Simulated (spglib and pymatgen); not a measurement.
```cif
data_Ca2LiN2Ni
_chemical_formula_sum 'Li1 Ca2 Ni1 N2'
_space_group_name_H-M_alt 'Pmmm'
_space_group_IT_number 47
_space_group_name_Hall '-P 2 2'
_cell_length_a 3.52731
_cell_length_b 3.91368
_cell_length_c 6.73490
_cell_angle_alpha 90.000
_cell_angle_beta 90.000
_cell_angle_gamma 90.000
loop_
_atom_site_label
_atom_site_type_symbol
_atom_site_symmetry_multiplicity
_atom_site_Wyckoff_symbol
_atom_site_fract_x
_atom_site_fract_y
_atom_site_fract_z
_atom_site_occupancy
Li1 Li 1 h 0.50000 0.50000 0.50000 1
Ca1 Ca 2 q 0.00000 0.00000 0.25295 1
Ni1 Ni 1 f 0.50000 0.50000 0.00000 1
N1 N 1 d 0.50000 0.00000 0.50000 1
N2 N 1 e 0.00000 0.50000 0.00000 1
```

### Question
Which lines does a powder of this crystal give with Fe Kα radiation (λ = 1.93735 Å)?

### Answer
Simulated powder pattern, Fe Kα, λ = 1.93735 Å (kinematic, ideal powder, no thermal factors, no anomalous dispersion; the 30 strongest lines at most, above 1 %, up to 2θ = 90°):

| 2θ (°) | I/Imax (%) | hkl |
|---|---|---|
| 16.54 | 82 | (001) |
| 28.66 | 1.7 | (010) |
| 31.88 | 1.2 | (100) |
| 33.27 | 77 | (011) |
| 36.12 | 8.1 | (101) |
| 43.39 | 73 | (110) |
| 44.60 | 100 | (012) |
| 46.74 | 25 | (111) |
| 46.87 | 86 | (102) |
| 51.12 | 5.9 | (003) |
| 55.86 | 6.1 | (112) |
| 59.34 | 28 | (020) |
| 59.66 | 11 | (013) |
| 61.52 | 1.6 | (103) |
| 62.06 | 5.4 | (021) |
| 66.63 | 20 | (200) |
| 69.19 | 3.9 | (201) |
| 69.25 | 9.4 | (113) |
| 70.24 | 16 | (004) |
| 71.48 | 3.1 | (121) |
| 76.54 | 12 | (211) |
| 78.84 | 36 | (122) |
| 82.09 | 2.9 | (023) |
| 83.76 | 31 | (212) |
| 86.29 | 21 | (114) |
| 88.61 | 2.5 | (203) |

Structure: Materials Project mp-1222441, relaxed with DFT. (spglib and pymatgen; tolerance 0.01 Å.)
